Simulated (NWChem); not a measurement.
|  | SMILES | formula | geometry optimised at |
|---|---|---|---|
| A | n1csc(S)c1 | C3H3NS2 | PBE0/def2-SVP |
| B | [CH3][W](=[O])(=[O])[F] | CH3FO2W | PBE0/def2-SVP |
| C | [Cl][Ta]([NH2])([Cl])=[O] | TaNH2OCl2 | PBE0/def2-SVP |
| D | [PH2][Al]([PH2])[PH2] | AlP3H6 | B3LYP/6-31G* (spherical d) |

**Question.** Rank by dipole moment, lowest first, as NWChem gives it at B3LYP/def2-SVP; def2 core potentials past Kr. Flexible species stand in one conformer each, which need not be the lowest.

**Answer.** D (0.75 D), A (1.58 D), B (2.99 D), C (3.73 D)
